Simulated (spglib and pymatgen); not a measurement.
KGeBr3: one structure

```cif
data_Br6Ge2K2
_chemical_formula_sum 'K2 Ge2 Br6'
_space_group_name_H-M_alt 'Cm'
_space_group_IT_number 8
_space_group_name_Hall 'C -2y'
_cell_length_a 7.97966
_cell_length_b 7.87448
_cell_length_c 5.59205
_cell_angle_alpha 90.000
_cell_angle_beta 91.361
_cell_angle_gamma 90.000
loop_
_atom_site_label
_atom_site_type_symbol
_atom_site_symmetry_multiplicity
_atom_site_Wyckoff_symbol
_atom_site_fract_x
_atom_site_fract_y
_atom_site_fract_z
_atom_site_occupancy
K1 K 2 a 0.00185 0.00000 0.99941 1
Ge1 Ge 2 a 0.02162 0.50000 0.46658 1
Br1 Br 4 b 0.24365 0.25821 0.48636 1
Br2 Br 2 a 0.49429 0.00000 0.99921 1
```

### Question
Treat the ions as point charges K +1, Ge +2, Br -1: what are the Madelung potentials and the lattice sum per formula unit?

### Answer
Ewald energy -32.04 eV per KGeBr3 (-3091 kJ/mol). Potentials: K (2a) -6.91 V, Ge (2a) -16.02 V, Br (4b) 8.38 V, Br (2a) 8.36 V (zero of potential: the cell average). This is the point-charge term alone, without repulsion, polarisation or covalency.

Coordinates from mp-998412 of the Materials Project (computed, not measured). Analysis: spglib and pymatgen, 0.01 Å.
